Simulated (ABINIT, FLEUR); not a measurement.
A FLEUR input for a self-consistent single point of SrAl2 (P1, 6 atoms in the cell) (DFT, LDA (Perdew-Zunger), all-electron FLAPW (FLEUR), scalar-relativistic valence):

Input of the input generator:

```
SrAl2
&input film=f /
0.0000000000 0.7071067812 0.7071067812
0.7071067812 0.0000000000 0.7071067812
0.7071067812 0.7071067812 -0.0000000000
11.0339732216
1.0 1.0 1.0

6
38 -0.0054150000 -0.0106180000 0.0087060000
38 0.2582390000 0.2576780000 0.2456460000
13 0.6235120000 0.6175220000 0.6289760000
13 0.1219020000 0.6236990000 0.6345290000
13 0.6245030000 0.6320670000 0.1101040000
13 0.6272590000 0.1296510000 0.6220390000

&comp jspins=1 /
&exco xctyp='pz' /
&kpt div1=4 div2=4 div3=4 gamma=t /
&end /
```

```xml
<?xml version="1.0" encoding="UTF-8" standalone="no"?>
<fleurInput fleurInputVersion="0.39">
   <comment>
      SrAl2                                                                                               
   </comment>
   <calculationSetup>
      <cutoffs Kmax="4.0" Gmax="16.0" GmaxXC="16.0" numbands="0"/>
      <scfLoop itmax="80" minDistance="0.00001" maxIterBroyd="15" imix="Anderson" alpha="0.05" precondParam="0.0" spinf="2.0"/>
      <coreElectrons ctail="T" frcor="F" kcrel="0" coretail_lmax="0"/>
      <xcFunctional name="pz" relativisticCorrections="F"/>
      <magnetism jspins="1"/>
      <soc l_soc="F" theta="0.0" phi="0.0" spav="F"/>
      <expertModes spex="0" secvar="F"/>
      <geometryOptimization l_f="T" forcealpha="1.0" forcemix="BFGS" epsdisp="0.00001" epsforce="0.00001"/>
      <ldaU l_linMix="F" mixParam="0.05" spinf="1.0"/>
   </calculationSetup>
   <cell>
      <bzIntegration valenceElectrons="32.0" mode="gauss" fermiSmearingEnergy="0.00367493">
         <kPointListSelection listName="default-1"/>
         <!-- k-points included here -->
         <xi:include xmlns:xi="http://www.w3.org/2001/XInclude" href="kpts.xml"> </xi:include>
      </bzIntegration>
      <!-- symmetry operations included here -->
      <xi:include xmlns:xi="http://www.w3.org/2001/XInclude" href="sym.xml"> </xi:include>
      <bulkLattice scale="1.0">
         <bravaisMatrix>
            <row-1>    0.0000000000000000     7.8021972885725708     7.8021972885725708</row-1>
            <row-2>    7.8021972885725708     0.0000000000000000     7.8021972885725708</row-2>
            <row-3>    7.8021972885725708     7.8021972885725708     0.0000000000000000</row-3>
         </bravaisMatrix>
      </bulkLattice>
   </cell>
   <atomSpecies>
      <species name="Strontium (Sr)" element="Sr" atomicNumber="38">
         <mtSphere radius="2.68" gridPoints="925" logIncrement="0.014"/>
         <atomicCutoffs lmax="10" lnonsphr="8"/>
         <electronConfig flipSpins="F">
            <coreConfig>(1s1/2) (2s1/2) (2p1/2) (2p3/2) (3s1/2) (3p1/2) (3p3/2) (3d3/2) (3d5/2)</coreConfig>
            <valenceConfig>(4s1/2) (4p1/2) (4p3/2) (5s1/2)</valenceConfig>
         </electronConfig>
         <energyParameters s="5" p="5" d="4" f="4"/>
         <lo type="SCLO" l="0" n="4" eDeriv="0"/>
         <lo type="SCLO" l="1" n="4" eDeriv="0"/>
      </species>
      <species name="Aluminum (Al)" element="Al" atomicNumber="13">
         <mtSphere radius="2.51" gridPoints="867" logIncrement="0.013"/>
         <atomicCutoffs lmax="10" lnonsphr="8"/>
         <electronConfig flipSpins="F">
            <coreConfig>(1s1/2) (2s1/2) (2p1/2) (2p3/2)</coreConfig>
            <valenceConfig>(3s1/2) (3p1/2) (3p3/2)</valenceConfig>
            <stateOccupation state="(3p1/2)" spinUp="0.1666666666667" spinDown="0.1666666666667"/>
            <stateOccupation state="(3p3/2)" spinUp="0.3333333333333" spinDown="0.3333333333333"/>
         </electronConfig>
         <energyParameters s="3" p="3" d="3" f="4"/>
      </species>
   </atomSpecies>
   <atomGroups>
      <atomGroup species="Strontium (Sr)">
         <relPos label="                   1">-.0054150000 -.0106180000 .0087060000</relPos>
         <force calculate="T" relaxXYZ="TTT"/>
      </atomGroup>
      <atomGroup species="Strontium (Sr)">
         <relPos label="                   2">.2582390000 .2576780000 .2456460000</relPos>
         <force calculate="T" relaxXYZ="TTT"/>
      </atomGroup>
      <atomGroup species="Aluminum (Al)">
         <relPos label="                   3">-.3764880000 -.3824780000 -.3710240000</relPos>
         <force calculate="T" relaxXYZ="TTT"/>
      </atomGroup>
      <atomGroup species="Aluminum (Al)">
         <relPos label="                   4">.1219020000 -.3763010000 -.3654710000</relPos>
         <force calculate="T" relaxXYZ="TTT"/>
      </atomGroup>
      <atomGroup species="Aluminum (Al)">
         <relPos label="                   5">-.3754970000 -.3679330000 .1101040000</relPos>
         <force calculate="T" relaxXYZ="TTT"/>
      </atomGroup>
      <atomGroup species="Aluminum (Al)">
         <relPos label="                   6">-.3727410000 .1296510000 -.3779610000</relPos>
         <force calculate="T" relaxXYZ="TTT"/>
      </atomGroup>
   </atomGroups>
   <output dos="F" band="F" slice="F">
      <checks vchk="F" cdinf="F"/>
      <bandDOS minEnergy="-.5*Htr" maxEnergy="0.5*Htr" sigma="0.015" storeEVData="T"/>
      <vacuumDOS vacdos="F" integ="F" star="F" nstars="0" locx1="0.0" locy1="0.0" locx2="0.0" locy2="0.0" nstm="0" tworkf="0.0"/>
      <unfoldingBand unfoldBand="F" supercellX="1" supercellY="1" supercellZ="1"/>
      <plotting iplot="0" polar="F">
         <plot TwoD="T" vec1="  1.0  0.0  0.0" vec2="  0.0  1.0  0.0" vec3="  0.0  0.0  1.0" zero="  0.0  0.0  0.0" file="plot"/>
      </plotting>
      <chargeDensitySlicing numkpt="0" minEigenval="0.0" maxEigenval="0.0" nnne="0" pallst="F"/>
      <specialOutput eonly="F"/>
      <magneticCircularDichroism mcd="F" energyLo="-10.0" energyUp="0.0"/>
   </output>
  <!-- We include the file relax.xml here to enable relaxations (see documentation) -->
  <xi:include xmlns:xi="http://www.w3.org/2001/XInclude" href="relax.xml"> <xi:fallback/> </xi:include>
</fleurInput>
```

Problem. Give the ABINIT input for the same structure, mesh, smearing and functional.

Solution. This is the input that was run; spellings and numerical settings could be chosen otherwise.

```
# SrAl2, JTH v2.0 LDA PAW
pp_dirpath "./"
pseudos "Sr.LDA_PW-JTH.xml, Al.LDA_PW-JTH.xml"
acell 5.8389271746 5.8389271746 5.8389271746 Angstrom
rprim
         0.0000000000    0.7071067812    0.7071067812
         0.7071067812    0.0000000000    0.7071067812
         0.7071067812    0.7071067812    0.0000000000
natom 6
ntypat 2
znucl 38 13
typat 1 1 2 2 2 2
xcart
         4.1208508396    4.1423326998    8.1912938314
         2.0780964484    2.0804126743    2.1300897342
         5.1464723850    5.1712035676    5.1239129223
         5.1949025639    3.1231107091    3.0783964007
         3.0642348054    3.0330049782    5.1880571047
         3.1035363291    5.1580328710    3.1250883780
      Angstrom
ecut 21 Ha
pawecutdg 42 Ha
ixc 7
occopt 7
tsmear 0.00367493
nband 22
kptopt 1
ngkpt 4 4 4
nshiftk 1
shiftk 0 0 0
nstep 100
tolvrs 1.0e-11
prtwf 0
prtden 0
```

Basis settings and potentials, where a program has them, do not carry over. This input uses DFT, LDA (PW92), plane waves, PAW (JTH v2.0 LDA PAW). LDA parametrisations can differ slightly between programs.

The starting cell comes from a database of computed structures (which also holds hypothetical and non-ambient phases and stackings), without a prior relaxation at this level. Its atoms were displaced at random from the sites of space group no. 227.
